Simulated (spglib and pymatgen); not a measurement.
Simulated powder pattern, Cu Kα1, λ = 1.54056 Å (kinematic, ideal powder, no thermal factors, no anomalous dispersion; the 14 strongest lines at most, above 1 %, up to 2θ = 90°):

```
2θ (°)  I/Imax (%)
------  ----------
15.32           59
18.23           61
29.62           92
29.77           48
30.17           78
30.44           95
30.92          100
32.98           63
33.72           56
36.94           75
40.26           54
44.65           52
46.48           72
46.85           51
```

**Question.** Which structure gives this pattern?
A. Na3ScF6, P2₁/c (No. 14), a = 5.5181 Å, b = 5.7812 Å, c = 9.6395 Å, α = γ = 90.00°, β = 123.76°
B. Na3HoCl6, P2₁/c (No. 14), a = 6.8051 Å, b = 7.2349 Å, c = 12.0780 Å, α = γ = 90.00°, β = 123.44°
C. Na3ErCl6, P2₁/c (No. 14), a = 6.7843 Å, b = 7.2194 Å, c = 12.0528 Å, α = γ = 90.00°, β = 123.42°
D. Na3ScCl6, P2₁/c (No. 14), a = 6.6492 Å, b = 7.1307 Å, c = 11.8347 Å, α = γ = 90.00°, β = 123.57°

**Answer.** D, Na3ScCl6, P2₁/c (No. 14), a = 6.6492 Å, b = 7.1307 Å, c = 11.8347 Å, α = γ = 90.00°, β = 123.57°

Other candidates: Na3HoCl6, DFT-relaxed, Materials Project mp-29836; Na3ErCl6, DFT-relaxed, Materials Project mp-28542; Na3ScF6, DFT-relaxed, Materials Project mp-4185.

Structure: Materials Project mp-1189516, relaxed with DFT. Analysis: spglib and pymatgen, 0.01 Å.
